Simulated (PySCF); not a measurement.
ethyl acetate (C$_{4}$H$_{8}$O$_{2}$), singlet, geometry from GFN2-xTB. Base run: B3LYP/cc-pVDZ run with PySCF.

Here is a job for PySCF.
```python
from pyscf import gto, scf, dft

mol = gto.Mole()
mol.atom = '''
    C     2.151417   -0.655067   -0.064808
    C     1.356851    0.627160   -0.266581
    O     0.028895    0.354219   -0.717358
    C    -0.882263    0.045458    0.212175
    C    -2.213346   -0.258764   -0.424397
    O    -0.656870    0.015127    1.392600
    H     1.699878   -1.250119    0.725208
    H     2.166324   -1.237482   -0.982999
    H     3.171239   -0.410888    0.218209
    H     1.302802    1.189785    0.671261
    H     1.799993    1.246912   -1.048785
    H    -3.014507    0.029077    0.249836
    H    -2.275982   -1.331643   -0.597662
    H    -2.301905    0.256870   -1.375344
'''
mol.basis = 'cc-pvdz'
mol.charge = 0
mol.spin = 0
mol.verbose = 4
mol.build()

mf = dft.RKS(mol)
mf.xc = 'b3lyp'
mf.kernel()
```

All variants below ran on the same shared machine, one core each. Differences are taken from exact integrals (base: -307.719648 Eh). The cheapest run took about 11 core-seconds (a rough figure).

| setting | fitting functions | cost, times the cheapest (rough) | difference in total energy (µEh) |
|---|---|---|---|
| auxbasis = def2-universal-jfit | 382 | 1 | 247 |
| auxbasis = cc-pvdz-jkfit | 604 | 1 | -73 |
| auxbasis = def2-tzvp-ri | 576 | 1 | -286 |
| auxbasis = def2-universal-jkfit | 598 | 1 | -78 |
| auxbasis = cc-pvtz-jkfit | 714 | 1 | -69 |
| auxbasis = autoaux | 866 | 1 | 9 |
| auxbasis = even-tempered beta=1.6 | 1318 | 1 | 4 |
| base | - | 1 | reference |
| only_dfj = on; auxbasis = def2-universal-jfit | 382 | 2 | -287 |
| exchange = seminumerical (SGX) (with mf = sgx.sgx_fit(mf, auxbasis='def2-universal-jfit'); with mf.with_df.dfj = True) | 382 | 10 | -287 |

Errors of the fitted Coulomb and exchange terms can cancel in the total.

Times come from a shared machine, hold the start-up and are rough.
